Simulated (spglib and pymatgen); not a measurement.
**Tm$_{2}$Zn$_{17}$ in R-3m**

Space group R-3m, hexagonal axes (No. 166); a = b = 8.8236 Å, c = 12.9121 Å, α = β = 90.00°, γ = 120.00°

```json
[
 {"atom": "Tm", "site": "6c", "symmetry": "3m", "x": "0.0000", "y": "0.0000", "z": "0.3356"},
 {"atom": "Zn", "site": "18h", "symmetry": ".m", "x": "0.0090", "y": "0.5045", "z": "0.1525"},
 {"atom": "Zn", "site": "6c", "symmetry": "3m", "x": "0.0000", "y": "0.0000", "z": "0.1004"},
 {"atom": "Zn", "site": "9d", "symmetry": ".2/m", "x": "0.5000", "y": "0.5000", "z": "0.5000"},
 {"atom": "Zn", "site": "18f", "symmetry": ".2", "x": "0.0000", "y": "0.2974", "z": "0.0000"}
]
```

**Question.** What layers does a cut along (110) meet, and what is the surface unit cell?

**Answer.** Surface mesh 6.669 Å × 10.003 Å, angle 99.6°, area 65.78 Å². The stacking repeats (up to a lateral shift) every 4.412 Å. Layers (atoms within 0.1 Å grouped), per mesh:

```csv
layer,height (Å),atoms,gap to next (Å)
1,0.00,Zn2,0.47
2,0.47,Zn,0.42
3,0.89,Zn6,0.42
4,1.31,Zn,0.47
5,1.79,Zn2,1.31
6,3.10,Zn5 Tm2,1.31
```

Coordinates from mp-30714 of the Materials Project (computed, not measured). (spglib and pymatgen; tolerance 0.01 Å.)
